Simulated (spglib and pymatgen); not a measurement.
An unreduced description of a crystal follows.

```xyz
37
Lattice="3.8815 0.3176 9.9640 -7.7537 -1.0725 -1.4197 -11.6242 -7.6250 4.3853" Properties=species:S:1:pos:R:3 pbc="T T T"
Co   -12.9416    -6.2361     9.2747
Co     0.0708    -0.9138     7.8928
Co    -2.5586    -3.0387     9.2936
Fe    -6.1348    -3.1506     3.8923
Fe    -1.7406    -0.4544     0.1921
Fe   -10.6175    -4.3169     3.3112
Fe   -15.0117    -7.0131     7.0114
O    -15.1140    -7.3625     3.6735
O     -6.2909    -5.8230    12.3078
O     -3.2112    -1.1423     1.5409
O     -8.6055    -6.5355     9.6157
O    -13.5411    -6.3252     5.6625
O      1.1737    -0.2545     6.2794
O     -7.5213    -3.7511     5.2222
O    -11.6128    -4.9074     6.5511
O     -9.2310    -3.7165     1.9813
O     -7.1923    -2.3045     2.4918
O     -9.5600    -5.1631     4.7117
O     -1.8991    -1.3258     7.9752
O     -8.1747    -2.3001     0.1540
O     -9.9964    -5.6070    11.5384
O     -8.1358    -7.1669    13.3568
O     -4.2931    -2.7734     3.0953
O    -10.9717    -5.8242     9.1923
O     -1.2581    -2.2426    10.6164
O     -2.8744    -1.5430     5.6291
O     -6.0828    -2.7683     7.4906
O     -6.7880    -4.3817     9.6769
O     -4.7055    -3.6216     5.5279
O     -8.5776    -5.1674     7.0494
O    -13.2625    -7.7300     7.9153
P     -8.4786    -2.3771     1.6969
P    -10.0005    -6.4295    10.2510
P     -2.8703    -0.7205     6.9165
P     -5.0431    -3.8622     7.0447
P     -3.9555    -2.5328     1.5785
P     -8.2737    -5.0904     5.5066
```

Question: Determine the space group and list the independent atoms.

Answer: Triclinic, point group -1, Pearson symbol aP37; the primitive cell holds 37 atoms. Sites, in one of the equivalent choices of origin:

Space group P-1 (No. 2); a = 6.412 Å, b = 7.955 Å, c = 9.411 Å, α = 104.47°, β = 108.39°, γ = 101.41°

| atom | site | symmetry | x | y | z |
|---|---|---|---|---|---|
| Fe | 2i | 1 | 0.3841 | 0.4505 | 0.1135 |
| Fe | 2i | 1 | 0.0461 | 0.7242 | 0.5266 |
| Co | 2i | 1 | 0.2928 | 0.8057 | 0.2901 |
| Co | 1a | -1 | 0.0000 | 0.0000 | 0.0000 |
| P | 2i | 1 | 0.2262 | 0.1484 | 0.7708 |
| P | 2i | 1 | 0.3934 | 0.2235 | 0.3672 |
| P | 2i | 1 | 0.9109 | 0.4041 | 0.1675 |
| O | 2i | 1 | 0.7895 | 0.0500 | 0.2943 |
| O | 2i | 1 | 0.2257 | 0.1954 | 0.9434 |
| O | 2i | 1 | 0.6281 | 0.2269 | 0.4903 |
| O | 2i | 1 | 0.0172 | 0.1918 | 0.6633 |
| O | 2i | 1 | 0.1246 | 0.5354 | 0.1620 |
| O | 2i | 1 | 0.8905 | 0.2101 | 0.0848 |
| O | 2i | 1 | 0.0624 | 0.5503 | 0.6540 |
| O | 2i | 1 | 0.2708 | 0.0326 | 0.2357 |
| O | 2i | 1 | 0.6920 | 0.4584 | 0.0839 |
| O | 2i | 1 | 0.2480 | 0.2720 | 0.4632 |
| O | 2i | 1 | 0.4480 | 0.3634 | 0.2871 |
| O | 2i | 1 | 0.4547 | 0.2686 | 0.7757 |

Coordinates from mp-18085 of the Materials Project (computed, not measured). By spglib and pymatgen, symprec 0.01 Å.
